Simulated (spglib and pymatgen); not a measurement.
Space group Cmcm (No. 63); a = 4.4885 Å, b = 11.3158 Å, c = 8.3439 Å, α = β = γ = 90.00°

```
atom  site  symmetry       x       y       z
----  ----  --------  ------  ------  ------
Ba      4c       m2m  0.0000  0.4424  0.2500
Cd      8f       m..  0.0000  0.1609  0.0564
Pt      4c       m2m  0.0000  0.7221  0.2500
```

All Pt atoms are moved by 0.15 Å along [001], the rest is kept.

Q: What space group results, and how do the sites split?

A: Orthorhombic, point group mm2 (order 4, from 8), Pearson symbol oS16. (No energy is implied.) Sites in one of the equivalent settings:

Space group Cmc2₁ (No. 36); a = 4.4885 Å, b = 11.3158 Å, c = 8.3439 Å, α = β = γ = 90.00°

```json
[
 {"atom": "Ba", "site": "4a", "symmetry": "m..", "x": "0.0000", "y": "0.4424", "z": "0.2500"},
 {"atom": "Cd", "site": "4a", "symmetry": "m..", "x": "0.0000", "y": "0.1609", "z": "0.0564"},
 {"atom": "Cd", "site": "4a", "symmetry": "m..", "x": "0.0000", "y": "0.1609", "z": "0.4436"},
 {"atom": "Pt", "site": "4a", "symmetry": "m..", "x": "0.0000", "y": "0.7221", "z": "0.2680"}
]
```

The structure is the DFT-relaxed one (GGA, GGA+U or r2SCAN) of Materials Project entry mp-1078435. Analysis: spglib and pymatgen, 0.01 Å.
